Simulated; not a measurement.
Output of an unnamed-code run (abridged):

```
WARN basis.ecutwfc = 420 eV, the default
WARN dft: RAYON_NUM_THREADS=1 ignored (pool sized by the plan → 1); use --threads N
Pseudopotentials: kind: paw
Pseudopotential: Ca, paw, valence charge 10
Pseudopotential: Zn, paw, valence charge 12
Crystal: 2 atoms, lattice volume = 57.125 Å³
Basis set: ecut = 420 eV, 1137 PW (Γ), exchange–correlation on 72×72×72 points (8 copies of the dense FFT grid, shifted against one another)
Bands: 15, of which v1, the nominal top of the filled ones, is band 11 counted from 1 (10 counted from 0)
Symmetry: 1 space group operations
Space group: P1 (ITA 1), of the structure as read, at distance tolerance 3.9e-5 Å
k-points: 172 of 343 (time reversal used)
PAW frozen core: Ca, regenerated for the run's functional, and the local potential with it
PAW frozen core: Zn, regenerated for the run's functional, and the local potential with it
Initial density: superposition of atomic densities (chi_scale 0.1, normalization cell, long waves kept (reshape's long-wave potential 0.00 eV rms))
Initial wavefunctions: pseudopotential atomic-orbital guess
Eigensolver: davidson
Functional: x = pbesol(κ = 0.804, μ = 0.12345679012345678), c = pbesol(β = 0.046)
SCF iter   1: F=—  HF=-5075.659191 eV  |F-HF|=—  |Δ(HF+E_count)|=         —  Δρ=8.31e-2  dr2=4.05e0  ethr=3.10e-3  ⟨swp⟩=6.6  Hψ=15928  notcnv=0
all-band conjugate gradients solve this SCF's bands
preconditioner: auto → Kerker (q_TF=auto, 2.327 Å⁻¹)
SCF iter   2: F=—  HF=-5074.877216 eV  |F-HF|=—  |Δ(HF+E_count)|=   7.82e-1  Δρ=3.37e-2  dr2=4.09e-1  ethr=3.10e-3  ⟨swp⟩=2.8  Hψ=6067  notcnv=0
SCF iter   3: F=—  HF=-5074.670576 eV  |F-HF|=—  |Δ(HF+E_count)|=   2.07e-1  Δρ=1.30e-2  dr2=2.50e-1  ethr=1.86e-3  ⟨swp⟩=2.0  Hψ=5848  notcnv=0  defer=3
SCF iter   4: F=—  HF=-5074.612396 eV  |F-HF|=—  |Δ(HF+E_count)|=   5.82e-2  Δρ=6.46e-3  dr2=4.41e-2  ethr=1.14e-3  ⟨swp⟩=2.0  Hψ=4777  notcnv=0  defer=3
SCF iter   5: F=—  HF=-5074.603388 eV  |F-HF|=—  |Δ(HF+E_count)|=   9.01e-3  Δρ=1.79e-3  dr2=1.46e-3  ethr=2.00e-4  ⟨swp⟩=2.0  Hψ=4226  notcnv=0  defer=3
SCF iter   6: F=—  HF=-5074.602889 eV  |F-HF|=—  |Δ(HF+E_count)|=   4.99e-4  Δρ=2.69e-4  dr2=7.99e-5  ethr=6.66e-6  ⟨swp⟩=2.0  Hψ=4867  notcnv=0  defer=3
SCF iter   7: F=—  HF=-5074.602883 eV  |F-HF|=—  |Δ(HF+E_count)|=   5.87e-6  Δρ=1.39e-4  dr2=9.95e-6  ethr=3.63e-7  ⟨swp⟩=3.0  Hψ=4386  notcnv=0  defer=3
SCF iter   8: F=—  HF=-5074.602880 eV  |F-HF|=—  |Δ(HF+E_count)|=   2.56e-6  Δρ=2.27e-5  dr2=2.34e-7  ethr=4.52e-8  ⟨swp⟩=2.0  Hψ=3800  notcnv=0  defer=3
SCF iter   9: F=-5074.602880 eV  HF=-5074.602880 eV  |F-HF|=1.92e-8  |Δ(HF+E_count)|=   1.38e-8  Δρ=6.59e-6  dr2=2.30e-8  ethr=4.55e-10  ⟨swp⟩=6.3  Hψ=13493  notcnv=0
SCF 1 converged in 9 iterations: F = -5074.602880 eV  dr2 = 2.30e-8
SCF converged after 9 iterations
Free energy (F): -5074.602880 eV
Harris-Foulkes:  -5074.602880 eV  (|F-HF|=1.92e-8)
Internal energy: -5074.572302 eV  (E = F + TS)
E sigma→0 (E₀):  -5074.587591 eV
Entropy (-TS):   -0.030579 eV (-15.289 meV/atom)
Fermi energy:    6.055005 eV
--- Per-component energies (eV) ---
  E_band       = -162.958859
  E_kinetic    = 398.872379
  E_local      = -2915.962545  (includes V_loc(G=0)·N_el)
  E_nonlocal   = 908.796105
  E_hartree    = 1069.780074
  E_xc         = -202.384293
  E_vxc        = -206.672663  (∫ρ·V_xc dr)
  E_paw        = -2700.968234  (= ΣΔE_a)
  E_vpaw       = -487.545386  (= ΣTr[D̂ρ^β])
  E_aug_tail   = -0.000259  (compensation charges beyond the density's cutoff)
  E_ewald      = -1633.621679
  E_core_change = 0.916150  (= ΣΔE_core)
  E_smearing   = -0.030579  (= −TS)
  E_closure    = 0.000000  (closes the sum)
  Σ components = -5074.602880   (vs F -5074.602880, Δ=0.00e0)
--- Forces (eV/Å), atoms counted from 1 ---
  atom   1  Ca     0.00660441    -0.01985726     0.24658875
  atom   2  Zn    -0.00660461     0.01985782    -0.24662140
  max |Σ_I F_I| component: 3.26e-5 eV/Å
--- Stress (GPa, compression-positive) ---
       -0.829671      -0.006362       0.008720
       -0.006362      -0.868071      -0.022271
        0.008720      -0.022271      -2.019968
  P = ⅓ Tr σ = -1.2392 GPa (-12.392 kbar)
  The stress holds the Pulay correction. Without it, at fixed plane waves, as pw.x and ABINIT print it: P = -1.2636 GPa
--- Band table (eV; the first three rows and the last of 172) ---
  k-point 0: bands = ["-35.1897", "-16.2833", "-16.2207", "-16.2206", "-1.0172", "-0.9881", "-0.9874", "-0.9424", "-0.9422", "0.0337", "7.1877", "8.1820", "8.9145", "8.9166", "9.7249"]
  k-point 1: bands = ["-35.1879", "-16.2815", "-16.2428", "-16.2258", "-1.0055", "-0.9863", "-0.9807", "-0.9483", "-0.9309", "0.3330", "7.0970", "7.9721", "8.4683", "9.1211", "9.2669"]
  k-point 2: bands = ["-35.1838", "-16.2929", "-16.2768", "-16.2373", "-0.9976", "-0.9723", "-0.9697", "-0.9572", "-0.8993", "1.1993", "6.5578", "6.7517", "8.4542", "8.4849", "9.4510"]
  k-point 171: bands = ["-35.1804", "-16.3313", "-16.2762", "-16.2467", "-1.0056", "-0.9812", "-0.9622", "-0.9369", "-0.8699", "2.7059", "4.6035", "6.0184", "8.0957", "8.7522", "10.1125"]
```

The structure:

```xyz
2
Lattice="1.9590 1.1310 4.2971 -1.9590 1.1310 4.2971 0.0000 -2.2620 4.2971" Properties=species:S:1:pos:R:3 pbc="T T T"
Ca    -0.0020     0.0062    -0.0510
Zn     0.0020    -0.0062     6.4966
```

Task: Write an input that gives this output.

Result: Other spellings and defaults could give the same log, and not every line can be read from it. The input that was run (DFT, PBEsol, plane waves, PAW files made with PBE):

Input for the unnamed code:
```yaml
crystal:
  lattice:
    - [1.958990, 1.131023, 4.297053]
    - [-1.958990, 1.131023, 4.297053]
    - [0.000000, -2.262047, 4.297053]
  atoms:
    - { symbol: Ca, position: [-0.003571, -0.002535, -0.005774] }
    - { symbol: Zn, position: [0.503571, 0.502535, 0.505774] }
kpoints:
  mp_grid: { grid: [7, 7, 7] }
hamiltonian:
  xc: pbesol
  pseudopotentials: { paw: { folder: ./paw }, kind: paw }
scf:
  occupations: { method: gaussian, width: 0.2 }
output:
  forces: true
  eigenvalues: true
  stress: true
```

The starting cell comes from a database of computed structures (which also holds hypothetical and non-ambient phases and stackings), without a prior relaxation at this level. Its atoms were displaced at random from the sites of space group no. 166. The unnamed code's pressure includes its estimate of the finite-basis (Pulay) stress.

The unnamed code is an electronic-structure program.
